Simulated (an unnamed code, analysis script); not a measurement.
## CaMn2As2: non-collinear orders

Do the moments of CaMn2As2 prefer to cant? Several patterns are started on spinors.

Main program and level: unnamed code; PBEsol, PAW set soft_1 (files made for PBE).

### Step 1. The starting structure

It takes space group P-3m1 (No. 164, trigonal). The conventional cell has a = 4.000 Å, b = 4.000 Å, c = 6.996 Å, α = 90.00°, β = 90.00°, γ = 120.00°. Nearest to Ca lie 6 As at 2.99 Å. Nearest to Mn lie 4 As at 2.41 to 2.44 Å. Nearest to As lie 4 Mn at 2.41 to 2.44 Å and 3 Ca at 2.99 Å. Farther neighbours are not listed.

Coordinates:

```cif
data_structure
_symmetry_space_group_name_H-M 'P 1'
_symmetry_Int_Tables_number 1
_cell_length_a 4.0003
_cell_length_b 4.0003
_cell_length_c 13.9911
_cell_angle_alpha 90.000
_cell_angle_beta 90.000
_cell_angle_gamma 120.000
_cell_volume 193.90
loop_
_atom_site_label
_atom_site_type_symbol
_atom_site_fract_x
_atom_site_fract_y
_atom_site_fract_z
_atom_site_occupancy
Ca1 Ca 0.00000 0.00000 0.00000 1
Ca2 Ca 0.00000 0.00000 0.50000 1
Mn3 Mn 0.33333 0.66667 0.30793 1
Mn4 Mn 0.33333 0.66667 0.80793 1
Mn5 Mn 0.66667 0.33333 0.19207 1
Mn6 Mn 0.66667 0.33333 0.69207 1
As7 As 0.66667 0.33333 0.36455 1
As8 As 0.66667 0.33333 0.86455 1
As9 As 0.33333 0.66667 0.13545 1
As10 As 0.33333 0.66667 0.63545 1
```

The cell comes from the Materials Project, a database of computed structures, and the real compound, where it exists, may take another one.

The cell of this run holds 10 atoms, 4 of them with a starting moment; values «a cell» refer to the cell of the run in question.

### Step 2. Starting state

A collinear run comes first: it shows whether moments survive, and how large they are.

input.yaml

```yaml
crystal:
  lattice:
    - [4.0003377127, 0.0, 0.0]
    - [-2.0001688564, 3.4643940829, 0.0]
    - [0.0, 0.0, 13.99107]
  atoms:
    - { symbol: Ca, position: [0.0, 0.0, 0.0] }
    - { symbol: Ca, position: [0.0, 0.0, 0.5] }
    - { symbol: Mn, position: [0.33333333, 0.66666667, 0.3079345], spin: 3.5 }
    - { symbol: Mn, position: [0.33333333, 0.66666667, 0.8079345], spin: 3.5 }
    - { symbol: Mn, position: [0.66666667, 0.33333333, 0.1920655], spin: 3.5 }
    - { symbol: Mn, position: [0.66666667, 0.33333333, 0.6920655], spin: 3.5 }
    - { symbol: As, position: [0.66666667, 0.33333333, 0.3645495] }
    - { symbol: As, position: [0.66666667, 0.33333333, 0.8645495] }
    - { symbol: As, position: [0.33333333, 0.66666667, 0.1354505] }
    - { symbol: As, position: [0.33333333, 0.66666667, 0.6354505] }
magnetization:
  spin_polarized: true
kpoints:
  mp_grid: { grid: [8, 8, 2] }
hamiltonian:
  xc: pbesol
  pseudopotentials: { kind: paw, paw: { folder: soft_1 }, xc_functional: pbe }
scf:
  occupations: { method: fermi_dirac, width: 0.05 }
  max_iter: 120
  convergence: { dr2_threshold: 1.0e-08 }
  lower_state_search: "off"
output:
  write_density: true
  write_potential: true
  elf: true
  volumetric_format: npy
```

Run with:

```bash
$ dft run input.yaml --threads 2 --pin off --max-ram 5632MiB --backend cpu --events-out ev --progress --plain --runs-dir out
```

Numbers of over 12 decimals in the logs are rounded to 6 here.

Output:

```text
Engine: dft, aarch64-unknown-linux-gnu
Pseudopotentials: kind: paw
Pseudopotential: Ca, paw, valence charge 10, recommended cutoff 420 eV (normal), soft_1/Ca.paw
Pseudopotential: Mn, paw, valence charge 15, recommended cutoff 420 eV (normal), soft_1/Mn.paw
Pseudopotential: As, paw, valence charge 15, recommended cutoff 420 eV (normal), soft_1/As.paw
Functional definition: PBEsol
  exchange = pbesol_x
  correlation = pbesol_c
Crystal: 10 atoms, lattice volume = 193.899 Å³
Basis set: ecut = 420 eV, 3815 PW (Γ)
Bands: 93, of which v1, the nominal top of the filled ones, is band 70 counted from 1 (69 counted from 0)
Symmetry: 24 space group operations
Space group: P-3m1 (ITA 164), of the structure as read, at distance tolerance 5.8e-5 Å
Magnetic group: BNS 164.85 (UNI 1315), of the structure as read, at distance tolerance 5.8e-5 Å
k-points: 20 of 128
Non-local potential: Ca, projectors of the file, l = 0: 3, l = 1: 2, l = 2: 2
Non-local potential: Mn, projectors of the file, l = 0: 3, l = 1: 2, l = 2: 3, l = 3: 1
Non-local potential: As, projectors of the file, l = 0: 2, l = 1: 2, l = 2: 3, l = 3: 1
PAW form: soft (Blöchl's): semilocal exchange-correlation on the pseudo side does not see the compensation charge
PAW frozen core: Ca, regenerated for the run's functional, and the local potential with it (the file was generated under x = pbe(κ = 0.804, μ = 0.219515), c = pbe(β = 0.066725))
PAW frozen core: Mn, regenerated for the run's functional, and the local potential with it (the file was generated under x = pbe(κ = 0.804, μ = 0.219515), c = pbe(β = 0.066725))
PAW frozen core: As, regenerated for the run's functional, and the local potential with it (the file was generated under x = pbe(κ = 0.804, μ = 0.219515), c = pbe(β = 0.066725))
PAW one-centre angular grid: Ca, 110 points (default); XC on 64 Gauss nodes
PAW one-centre angular grid: Mn, 590 points (default); XC on 64 Gauss nodes
PAW one-centre angular grid: As, 590 points (default); XC on 64 Gauss nodes
Initial density: superposition of atomic densities (chi_scale 0.1, normalization cell, long waves kept (reshape's long-wave potential 0.10 eV rms))
Starting moments: Σ|m| = 14 μB on 4 of 10 sites
Initial wavefunctions: pseudopotential atomic-orbital guess
Functional: x = pbesol(κ = 0.804, μ = 0.123457), c = pbesol(β = 0.046)
SCF iter   1: F=—  HF=-38322.213699 eV  |F-HF|=—  |Δ(HF+E_count)|=         —  Δρ=6.25e-2 (↑3.21e-2 ↓6.25e-2)  dr2=1.78e1  dr2_m=8.35e-1  M=10.816 μB ∫|m|=12.331 μB  β_m=0.30  ethr=3.10e-3  ⟨swp⟩=7.5  Hψ=15562  notcnv=0  defer=34
preconditioner: auto → Kerker (q_TF=auto, 2.584 Å⁻¹)  [metal: Δε(μ)=0.004 eV  Ē_g=6.340 eV  σ=0.050 eV  W_gap=0.02  n_scr=64 (ndim 8)  ℏωp=19.2 eV  f_vac=0.000  D(μ)=8.72/eV (n_scr^D=66)]
spin=Collinear: Kerker preconditioning applied to the charge; magnetization (m = ρ↑ − ρ↓) channel mixes plain (no charge-response kernel on spin).
SCF iter   2: F=—  HF=-38320.075798 eV  |F-HF|=—  |Δ(HF+E_count)|=    2.14e0  Δρ=2.79e-2 (↑2.79e-2 ↓2.38e-2)  dr2=4.80e0  dr2_m=6.46e-1  M=11.458 μB ∫|m|=12.769 μB  β_m=0.30  ethr=3.10e-3  ⟨swp⟩=3.2  Hψ=6522  notcnv=0  defer=408
Mixer restart at iter 2: flushing history
spin-set hold released at iteration 2 (the charge has settled, or the pull on large starting moments outlasts its swing): the magnetisation degrees of freedom join the quasi-Newton model from the next iteration; the mixer history was flushed
SCF iter   3: F=—  HF=-38319.494127 eV  |F-HF|=—  |Δ(HF+E_count)|=   5.82e-1  Δρ=2.44e-2 (↑1.73e-2 ↓2.44e-2)  dr2=2.34e0  dr2_m=4.76e-1  M=11.118 μB ∫|m|=12.481 μB  β_m=0.65  ethr=3.10e-3  ⟨swp⟩=2.6  Hψ=4160  notcnv=0  defer=407
SCF iter   4: F=—  HF=-38319.398097 eV  |F-HF|=—  |Δ(HF+E_count)|=   9.60e-2  Δρ=3.23e-2 (↑3.23e-2 ↓1.06e-2)  dr2=3.94e0  dr2_m=2.40e-1  M=10.673 μB ∫|m|=11.893 μB  β_m=0.55  ethr=1.67e-3  ⟨swp⟩=3.4  Hψ=5376  notcnv=0  defer=412
SCF iter   5: F=—  HF=-38318.956286 eV  |F-HF|=—  |Δ(HF+E_count)|=   4.42e-1  Δρ=5.22e-3 (↑5.22e-3 ↓2.04e-3)  dr2=1.08e-1  dr2_m=1.04e-2  M=10.378 μB ∫|m|=11.631 μB  β_m=0.67  ethr=1.67e-3  ⟨swp⟩=2.9  Hψ=5647  notcnv=0  defer=424
SCF iter   6: F=—  HF=-38318.953361 eV  |F-HF|=—  |Δ(HF+E_count)|=   2.92e-3  Δρ=3.47e-3 (↑3.47e-3 ↓1.24e-3)  dr2=5.34e-2  dr2_m=3.45e-3  M=10.323 μB ∫|m|=11.540 μB  β_m=0.72  ethr=7.72e-5  ⟨swp⟩=2.0  Hψ=3773  notcnv=0  defer=422
SCF iter   7: F=—  HF=-38318.948280 eV  |F-HF|=—  |Δ(HF+E_count)|=   5.08e-3  Δρ=9.99e-4 (↑4.91e-4 ↓9.99e-4)  dr2=5.25e-3  dr2_m=2.34e-4  M=10.266 μB ∫|m|=11.473 μB  β_m=0.86  ethr=3.81e-5  ⟨swp⟩=2.3  Hψ=4900  notcnv=0  defer=422
SCF iter   8: F=—  HF=-38318.948410 eV  |F-HF|=—  |Δ(HF+E_count)|=   1.30e-4  Δρ=6.68e-4 (↑6.68e-4 ↓5.16e-4)  dr2=2.98e-3  dr2_m=1.77e-5  M=10.241 μB ∫|m|=11.439 μB  β_m=0.80  ethr=3.75e-6  ⟨swp⟩=2.0  Hψ=4548  notcnv=0  defer=422
SCF iter   9: F=—  HF=-38318.947952 eV  |F-HF|=—  |Δ(HF+E_count)|=   4.57e-4  Δρ=2.18e-4 (↑1.84e-4 ↓2.18e-4)  dr2=3.65e-4  dr2_m=1.15e-6  M=10.234 μB ∫|m|=11.428 μB  β_m=0.90  ethr=2.13e-6  ⟨swp⟩=2.0  Hψ=5338  notcnv=0  defer=422
SCF iter  10: F=—  HF=-38318.947959 eV  |F-HF|=—  |Δ(HF+E_count)|=   7.16e-6  Δρ=5.87e-5 (↑3.24e-5 ↓5.87e-5)  dr2=3.47e-5  dr2_m=6.54e-7  M=10.233 μB ∫|m|=11.429 μB  β_m=0.95  ethr=2.60e-7  ⟨swp⟩=1.9  Hψ=3680  notcnv=0  defer=422
SCF iter  11: F=—  HF=-38318.947960 eV  |F-HF|=—  |Δ(HF+E_count)|=   4.14e-7  Δρ=2.20e-5 (↑1.43e-5 ↓2.20e-5)  dr2=7.21e-6  dr2_m=5.21e-8  M=10.233 μB ∫|m|=11.429 μB  β_m=0.98  ethr=2.48e-8  ⟨swp⟩=2.3  Hψ=5268  notcnv=0  defer=422
SCF iter  12: F=—  HF=-38318.947957 eV  |F-HF|=—  |Δ(HF+E_count)|=   3.20e-6  Δρ=8.53e-6 (↑6.45e-6 ↓8.53e-6)  dr2=1.07e-6  dr2_m=3.85e-9  M=10.233 μB ∫|m|=11.430 μB  β_m=0.92  ethr=5.15e-9  ⟨swp⟩=1.2  Hψ=3715  notcnv=0  defer=422
SCF iter  13: F=—  HF=-38318.947956 eV  |F-HF|=—  |Δ(HF+E_count)|=   1.11e-7  Δρ=2.94e-6 (↑2.94e-6 ↓2.80e-6)  dr2=1.16e-7  dr2_m=2.79e-10  M=10.233 μB ∫|m|=11.430 μB  β_m=0.96  ethr=7.61e-10  ⟨swp⟩=1.9  Hψ=3670  notcnv=0  defer=422
iter 14 met the thresholds in force, and the SCF goes on: an eigenvalue changes by 0.26 meV, over its tolerance of 0.16 meV (output.eigenvalues, Limitations)
SCF iter  14: F=-38318.947956 eV  HF=-38318.947956 eV  |F-HF|=7.12e-9  |Δ(HF+E_count)|=   6.56e-9  Δρ=1.07e-6 (↑1.07e-6 ↓9.43e-7)  dr2=8.19e-9  dr2_m=2.86e-11  M=10.233 μB ∫|m|=11.430 μB  β_m=0.98  ethr=7.14e-12  ⟨swp⟩=9.2  Hψ=16392  notcnv=0
SCF iter  15: F=-38318.947956 eV  HF=-38318.947956 eV  |F-HF|=3.27e-10  |Δ(HF+E_count)|=  7.42e-10  Δρ=2.12e-7 (↑2.12e-7 ↓1.45e-7)  dr2=4.55e-10  dr2_m=7.00e-12  M=10.233 μB ∫|m|=11.430 μB  ethr=5.85e-12  ⟨swp⟩=1.0  Hψ=7828  notcnv=0
SCF 1 converged in 15 iterations: F = -38318.947956 eV  dr2 = 4.55e-10
  greatest PAW one-centre occupation: 1.000 electrons in one spin orbital (limit 2), on the Mn atom at site 5 (counted from 0), in its partial waves of l = 0
SCF converged after 15 iterations
an eigenvalue changed by more than its tolerance at an iteration that met the thresholds in force, so the SCF went on 1 time: the last check found none over its tolerance
Magnetization: 10.2334 μB (75.1167 up, 64.8833 down)
Absolute magnetization: 11.4259 μB (∫|ρ↑−ρ↓|, with the PAW one-centre terms)
Spin contamination: 0.3926 ħ² per cell (⟨S²⟩ above its minimum at these occupations)
Per-site moments (μB) at R_I (Å): [(-0.00717584, 1.232376), (-0.00717584, 1.232376), (2.469662, 0.995460), (2.469662, 0.995460), (2.469662, 0.995460), (2.469662, 0.995460), (-0.086946, 0.995460), (-0.086946, 0.995460), (-0.086946, 0.995460), (-0.086946, 0.995460)]
Free energy (F): -38318.947956 eV
Harris-Foulkes:  -38318.947956 eV  (|F-HF|=3.27e-10)
Internal energy: -38318.890275 eV  (E = F + TS)
E sigma→0 (E₀):  -38318.919116 eV
Entropy (-TS):   -0.057681 eV (-5.768 meV/atom)
Fermi energy:    10.829416 eV
--- Per-component energies (eV) ---
  E_band       = -2283.207934
  E_kinetic    = 2175.101778
  E_local      = -20894.033868  (includes V_loc(G=0)·N_el)
  E_nonlocal   = 466.402344
  E_hartree    = 9572.908827
  E_xc         = -966.709447
  E_vxc        = -1167.764297  (∫ρ·V_xc dr)
  E_paw        = -14771.562323  (= ΣΔE_a)
  E_vpaw       = -2008.734058  (= ΣTr[D̂ρ^β])
  E_aug_tail   = 0.000346  (compensation charges beyond the density's cutoff)
  E_ewald      = -13905.779843
  E_core_change = 4.781912  (= ΣΔE_core)
  E_smearing   = -0.057681  (= −TS)
  E_closure    = 0.000000  (closes the sum)
  Σ components = -38318.947956   (vs F -38318.947956, Δ=0.00e0)
--- Band table (eV; the first three rows and the last of 40) ---
  k-point 0 ↑: bands = [... 66 lower, 9.7699, 9.7699, 9.8339, 9.8339, 11.0407, 11.7223, 11.7223, 11.9459, ... 19 higher]
  k-point 1 ↑: bands = [... 66 lower, 9.8025, 9.8025, 9.8025, 9.8025, 11.5166, 11.5166, 11.8052, 11.8052, ... 19 higher]
  k-point 2 ↑: bands = [... 66 lower, 9.7328, 9.7398, 9.7640, 9.7785, 11.0243, 11.1057, 11.4191, 11.5818, ... 19 higher]
  k-point 19 ↓: bands = [... 66 lower, 10.9981, 10.9981, 11.7251, 11.7251, 11.9325, 11.9325, 12.0398, 12.0398, ... 19 higher]
```

Wall time 35 s (2 threads of Arm Neoverse V2, shared host); peak memory 0.8 GiB.

The column dr2 measures how far the density is from self-consistency, as an energy; F and HF (Harris–Foulkes) agree once it is small.

Spin moment in the atom's sphere by atom:

| atom | spin moment in the atom's sphere (μB) |
| --- | --- |
| Ca1 | -0.01 |
| Ca2 | -0.01 |
| Mn3 | 2.47 |
| Mn4 | 2.47 |
| Mn5 | 2.47 |
| Mn6 | 2.47 |
| As7 | -0.09 |
| As8 | -0.09 |
| As9 | -0.09 |
| As10 | -0.09 |

Tables count atoms from 1; parts of the log count from 0.

The run ends ferromagnetic, with a net moment of 10.2 μB a cell. Only this order was typed.

Spin density in the ac plane at fractional y = 0.333, with atoms of Mn and As within 0.2 Å of it.

Ten even steps from '0' (0.0 e/Å³) to '9' (3.8 e/Å³), each cell a mean:
```
00000000000000
00000000000000
00000000000000
00000000000000
00000000000000
00000000000000
00000000353100
00000001597200
00000000011000
00000000000000
00000000000000
00000000000000
00000000000000
00000000000000
00000000000000
00000000000000
00000000000000
00000000000000
00000000353100
00000001597200
00000000011000
00000000000000
00000000000000
00000000000000
```
Columns run along a (4.0 Å), rows up along c (14.0 Å). Atoms in or near the plane, at fractional coordinates: Mn at (0.67, 0.19), Mn at (0.67, 0.69), As at (0.67, 0.36), As at (0.67, 0.86).

Valence density in the ac plane at fractional y = 0.333, with atoms of Mn and As within 0.2 Å of it. It is the smooth field of the valence electrons, not physical close to the nuclei.

Ten steps, logarithmic in the rise over the least value, from '_' (0 e/Å³) to '@' (24 e/Å³), each cell a mean:
```
____________________________
____________....::::::::..__
..________..::==##@@%%++::..
..______....::==%%@@@@**::..
..________....::------::....
____________....::::::::....
__________..::==##%%##++::..
............::++%%@@@@**--..
..............::==++==--....
__........__________________
____________________________
____________________________
____________________________
____________....::::::::..__
..________..::==##@@%%++::..
..______....::==%%@@@@**::..
..________....::------::....
____________....::::::::....
__________..::==##%%##++::..
............::++%%@@@@**--..
..............::==++==--....
__........__________________
____________________________
____________________________
```
Columns run along a (4.0 Å), rows up along c (14.0 Å). Atoms in or near the plane, at fractional coordinates: Mn at (0.67, 0.19), Mn at (0.67, 0.69), As at (0.67, 0.36), As at (0.67, 0.86).

ELF in the ac plane at fractional y = 0.333, with atoms of Mn and As within 0.2 Å of it. It is the smooth field of the valence electrons, not physical close to the nuclei.

Values, 24 rows by 14 columns, each cell a mean:
```
0.05 0.05 0.07 0.06 0.05 0.09 0.25 0.42 0.54 0.57 0.55 0.48 0.29 0.13
0.30 0.16 0.10 0.12 0.25 0.45 0.66 0.71 0.70 0.68 0.69 0.71 0.68 0.55
0.54 0.35 0.25 0.29 0.49 0.65 0.67 0.57 0.30 0.20 0.26 0.47 0.66 0.68
0.44 0.26 0.18 0.21 0.38 0.57 0.63 0.52 0.22 0.13 0.18 0.40 0.62 0.62
0.26 0.14 0.11 0.12 0.22 0.40 0.57 0.60 0.57 0.54 0.56 0.60 0.58 0.48
0.26 0.19 0.15 0.17 0.24 0.31 0.33 0.30 0.29 0.28 0.29 0.29 0.32 0.32
0.28 0.32 0.33 0.33 0.30 0.22 0.18 0.30 0.50 0.57 0.52 0.39 0.20 0.18
0.39 0.49 0.52 0.51 0.42 0.26 0.20 0.38 0.63 0.73 0.67 0.49 0.23 0.19
0.57 0.61 0.61 0.61 0.58 0.47 0.26 0.21 0.27 0.30 0.28 0.23 0.23 0.38
0.56 0.58 0.58 0.58 0.57 0.52 0.40 0.28 0.18 0.15 0.17 0.23 0.37 0.48
0.20 0.18 0.17 0.18 0.19 0.21 0.23 0.22 0.21 0.20 0.21 0.22 0.23 0.22
0.04 0.06 0.08 0.07 0.05 0.04 0.07 0.11 0.16 0.18 0.17 0.13 0.08 0.05
0.05 0.05 0.07 0.06 0.05 0.09 0.25 0.42 0.54 0.57 0.55 0.48 0.29 0.13
0.30 0.16 0.10 0.12 0.25 0.45 0.66 0.71 0.70 0.68 0.69 0.71 0.68 0.55
0.54 0.35 0.25 0.29 0.49 0.65 0.67 0.57 0.30 0.20 0.26 0.47 0.66 0.68
0.44 0.26 0.18 0.21 0.38 0.57 0.63 0.52 0.22 0.13 0.18 0.40 0.62 0.62
0.26 0.14 0.11 0.12 0.22 0.40 0.57 0.60 0.57 0.54 0.56 0.60 0.58 0.48
0.26 0.19 0.15 0.17 0.24 0.31 0.33 0.30 0.29 0.28 0.29 0.29 0.32 0.32
0.28 0.32 0.33 0.33 0.30 0.22 0.18 0.30 0.50 0.57 0.52 0.39 0.20 0.18
0.39 0.49 0.52 0.51 0.42 0.26 0.20 0.38 0.63 0.73 0.67 0.49 0.23 0.19
0.57 0.61 0.61 0.61 0.58 0.47 0.26 0.21 0.27 0.30 0.28 0.23 0.23 0.38
0.56 0.58 0.58 0.58 0.57 0.52 0.40 0.28 0.18 0.15 0.17 0.23 0.37 0.48
0.20 0.18 0.17 0.18 0.19 0.21 0.23 0.22 0.21 0.20 0.21 0.22 0.23 0.22
0.04 0.06 0.08 0.07 0.05 0.04 0.07 0.11 0.16 0.18 0.17 0.13 0.08 0.05
```
Columns run along a (4.0 Å), rows up along c (14.0 Å). Atoms in or near the plane, at fractional coordinates: Mn at (0.67, 0.19), Mn at (0.67, 0.69), As at (0.67, 0.36), As at (0.67, 0.86).

### Step 3. Denser mesh

Levels at the Fermi energy are partly filled, so moments and energy differences can hang on the k-mesh, and the state is solved again on a denser one.

input.yaml, the sections that differ from step 2:

```yaml
crystal:
  lattice:
    - [4.0003377127, 0.0, 0.0]
    - [-2.0001688564, 3.4643940829, 0.0]
    - [0.0, 0.0, 13.99107]
  atoms:
    - { symbol: Ca, position: [0.0, 0.0, 0.0] }
    - { symbol: Ca, position: [0.0, 0.0, 0.5] }
    - { symbol: Mn, position: [0.33333333, 0.66666667, 0.3079345], spin: 2.47 }
    - { symbol: Mn, position: [0.33333333, 0.66666667, 0.8079345], spin: 2.47 }
    - { symbol: Mn, position: [0.66666667, 0.33333333, 0.1920655], spin: 2.47 }
    - { symbol: Mn, position: [0.66666667, 0.33333333, 0.6920655], spin: 2.47 }
    - { symbol: As, position: [0.66666667, 0.33333333, 0.3645495] }
    - { symbol: As, position: [0.66666667, 0.33333333, 0.8645495] }
    - { symbol: As, position: [0.33333333, 0.66666667, 0.1354505] }
    - { symbol: As, position: [0.33333333, 0.66666667, 0.6354505] }
kpoints:
  mp_grid: { grid: [11, 11, 3] }
basis:
  ecutwfc: 420.0
checkpoint:
  read: start
  write: ck
  compress: false
  write_wavefunctions: false
  write_every: 100000
# magnetization, hamiltonian, scf: as in step 2
# output: removed
```

Run with:

```bash
$ dft run input.yaml --threads 4 --pin off --max-ram 11264MiB --backend cpu --events-out ev --progress --plain --runs-dir out
```

Output:

```text
[...]
Per-site moments (μB) at R_I (Å): [(-0.00392467, 1.232376), (-0.00392467, 1.232376), (2.481866, 0.995460), (2.481866, 0.995460), (2.481866, 0.995460), (2.481866, 0.995460), (-0.086252, 0.995460), (-0.086252, 0.995460), (-0.086252, 0.995460), (-0.086252, 0.995460)]
Free energy (F): -38318.946409 eV
[...]
Internal energy: -38318.885842 eV  (E = F + TS)
E sigma→0 (E₀):  -38318.916125 eV
Entropy (-TS):   -0.060568 eV (-6.057 meV/atom)
Fermi energy:    10.828144 eV
[...]
[key lines of the parts left out:]
SCF converged after 9 iterations
Magnetization: 10.3189 μB (75.1595 up, 64.8405 down)
```

Wall time 18 s (4 threads); peak memory 1.3 GiB; 71 s of CPU time.

Spin moment in the atom's sphere by atom:

| atom | spin moment in the atom's sphere (μB) |
| --- | --- |
| Ca1 | 0.00 |
| Ca2 | 0.00 |
| Mn3 | 2.48 |
| Mn4 | 2.48 |
| Mn5 | 2.48 |
| Mn6 | 2.48 |
| As7 | -0.09 |
| As8 | -0.09 |
| As9 | -0.09 |
| As10 | -0.09 |

The run ends ferromagnetic, with a net moment of 10.3 μB a cell, against 10.2 μB on the first mesh.

Signs and angles in the names of the patterns follow the order of the magnetic atoms in the input, which need not be their order in space.

In the spinor runs that follow the search for lower states is off.

(Part 1 of 3 ends here.)

[Logs and program files are shortened in this print: banners, set-up blocks, solver, clock and traceback lines can be left out without a mark of their own.]

[Logs are printed without paths, hosts, clocks, repeated set-up lines and the standing remarks that a program may print on its own settings, such as how far it seeks lower states.]

[Hosts, paths, dates, database ids (printed as entryN), source tags and the programs' standing remarks are cut or masked in the printed files.]
